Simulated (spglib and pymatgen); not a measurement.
The cell below is in an arbitrary setting: basis, origin, orientation and order of atoms are not standard.

```yaml
crystal:
  lattice:
    - [5.94938, 6.43290, 0.00000]
    - [-2.72351, 12.86581, 6.34906]
    - [3.22587, 6.43290, 6.34906]
  atoms:
    - { symbol: Ag, position: [0.26399, 0.60050, 0.80210] }
    - { symbol: Ag, position: [0.74959, 0.58610, 0.31650] }
    - { symbol: As, position: [0.00249, 0.24880, 0.51860] }
    - { symbol: As, position: [0.44889, 0.28540, 0.61720] }
    - { symbol: As, position: [0.73649, 0.48280, 0.78460] }
    - { symbol: As, position: [0.01109, 0.93780, 0.60000] }
    - { symbol: As, position: [0.27709, 0.70380, 0.33400] }
    - { symbol: As, position: [0.56469, 0.90120, 0.50140] }
    - { symbol: O, position: [0.74869, 0.86320, 0.55480] }
    - { symbol: O, position: [0.47149, 0.08600, 0.83200] }
    - { symbol: O, position: [0.71549, 0.20050, 0.76580] }
    - { symbol: O, position: [0.95189, 0.73260, 0.83520] }
    - { symbol: O, position: [0.29809, 0.98610, 0.35280] }
    - { symbol: O, position: [0.54209, 0.10060, 0.28660] }
    - { symbol: O, position: [0.29939, 0.78730, 0.84230] }
    - { symbol: O, position: [0.67779, 0.86290, 0.31270] }
    - { symbol: O, position: [0.58589, 0.57090, 0.89540] }
    - { symbol: O, position: [0.96209, 0.61650, 0.40540] }
    - { symbol: O, position: [0.89929, 0.91790, 0.86540] }
    - { symbol: O, position: [0.81609, 0.31400, 0.00220] }
    - { symbol: O, position: [0.89109, 0.06620, 0.42280] }
    - { symbol: O, position: [0.19749, 0.87260, 0.11640] }
    - { symbol: O, position: [0.56129, 0.45360, 0.78380] }
    - { symbol: O, position: [0.71419, 0.39930, 0.27630] }
    - { symbol: O, position: [0.11429, 0.26870, 0.25320] }
    - { symbol: O, position: [0.42769, 0.61570, 0.22320] }
    - { symbol: O, position: [0.12249, 0.12040, 0.69580] }
    - { symbol: O, position: [0.45229, 0.73300, 0.33480] }
    - { symbol: O, position: [0.06169, 0.45400, 0.28340] }
    - { symbol: O, position: [0.26489, 0.32340, 0.56380] }
    - { symbol: O, position: [0.33579, 0.32370, 0.80590] }
    - { symbol: O, position: [0.05149, 0.57010, 0.71320] }
    - { symbol: Zn, position: [0.97359, 0.31010, 0.09250] }
    - { symbol: Zn, position: [0.25809, 0.54560, 0.22760] }
    - { symbol: Zn, position: [0.75549, 0.64100, 0.89100] }
    - { symbol: Zn, position: [0.57969, 0.96520, 0.06680] }
    - { symbol: Zn, position: [0.43389, 0.22140, 0.05180] }
    - { symbol: Zn, position: [0.03999, 0.87650, 0.02610] }
```

### Question
Reduce this cell to its standard setting and name the space group.

### Answer
Monoclinic, point group 2/m, Pearson symbol mS76; the primitive cell holds 38 atoms. Sites, in one of the equivalent choices of origin:

Space group C2/c (No. 15); a = 11.899 Å, b = 12.866 Å, c = 6.909 Å, α = 90.00°, β = 113.22°, γ = 90.00°

```
atom  site  symmetry       x       y       z
----  ----  --------  ------  ------  ------
Zn      4e         2  0.0000  0.7168  0.2500
Zn      8f         1  0.2098  0.1621  0.6206
Ag      4e         2  0.0000  0.0072  0.2500
As      4e         2  0.0000  0.3079  0.2500
As      8f         1  0.2275  0.1170  0.1148
O       8f         1  0.1395  0.0002  0.5848
O       8f         1  0.3761  0.0968  0.1636
O       8f         1  0.1187  0.3886  0.2654
O       8f         1  0.3493  0.3261  0.1307
O       8f         1  0.2076  0.1852  0.3137
O       8f         1  0.0378  0.2318  0.4770
```

Coordinates from mp-1197075 of the Materials Project (computed, not measured). (spglib and pymatgen; tolerance 0.01 Å.)
